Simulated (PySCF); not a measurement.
PySCF input file for Al2(mu-Cl)2(H)4 (Al₂Cl₂H₄), SMILES [AlH2][Cl].[AlH2][Cl] (of the two monomers; the molecule is their bridged dimer), neutral, multiplicity 1, PBE0/pcSseg-1. Geometry: PBE0-D3(BJ)/def2-SVP. The isomer is the one that the SMILES or the coordinates give; other isomers of the formula were not compared.

```python
import numpy as np
from pyscf import gto, scf, dft
from pyscf.prop.nmr import rks as nmr

mol = gto.M(
    atom='''
    Al   -0.00000000   -0.00000018    1.64273994
    Al    0.00000000    0.00000018   -1.64273994
    Cl   -0.00000000    1.63663929    0.00000018
    H    -1.41694868   -0.00000025    2.33326865
    H     1.41694869   -0.00000024    2.33326864
    Cl    0.00000000   -1.63663929   -0.00000018
    H    -1.41694869    0.00000024   -2.33326864
    H     1.41694868    0.00000025   -2.33326865
    ''',
    basis='pcSseg-1',
    charge=0,
    spin=0,
    max_memory=1600,
    verbose=3,
)
mf = dft.RKS(mol, xc='pbe0')
mf.grids.level = 3
mf.conv_tol = 1e-10
mf.max_cycle = 100
mf.kernel()
n = nmr.NMR(mf)
n.verbose = 2
n.max_cycle_cphf = 60
sigma = n.kernel()
print('atom   isotropic/ppm   span/ppm')
for i, s in enumerate(sigma):
    w = np.linalg.eigvalsh((s + s.T) / 2)
    print(f'{mol.atom_symbol(i):2s}{i + 1:3d} {w.mean():14.3f} {w[2] - w[0]:11.3f}')
```

Output:

```
converged SCF energy = -1407.21009748515
atom   isotropic/ppm   span/ppm
Al  1        410.526     169.208
Al  2        410.526     169.208
Cl  3        936.771     196.722
H   4         26.538       8.485
H   5         26.538       8.485
Cl  6        936.771     196.722
H   7         26.538       8.485
H   8         26.538       8.485
```

The calculation finished and met its thresholds.

Cost: around 30 core-seconds (rough).
